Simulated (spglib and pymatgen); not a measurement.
Space group I4mm (No. 107); a = 3.930 Å, b = 3.930 Å, c = 13.033 Å, α = 90.00°, β = 90.00°, γ = 90.00°

```tsv
atom	site	symmetry	x	y	z
Sr	2a	4mm	0.0000	0.0000	0.1348
Sr	2a	4mm	0.0000	0.0000	0.8634
Fe	2a	4mm	0.0000	0.0000	0.4815
O	2a	4mm	0.0000	0.0000	0.3314
O	4b	2mm.	0.0000	0.5000	0.0058
F	2a	4mm	0.0000	0.0000	0.6772
```

Q: How many optical modes are there at Γ, of which symmetry, and which show in IR and Raman spectra?

A: Point group 4mm, 7 atoms in the primitive cell, 21 modes. Γ = 6A1 + B1 + 7E. Acoustic: A1 + E. IR active: 5A1 + 6E. Raman active: 5A1 + B1 + 6E. Silent: none. (Labels as in phonopy's character tables, standard setting.)

Structure: Materials Project mp-1218828, relaxed with DFT. By spglib and pymatgen, symprec 0.01 Å.
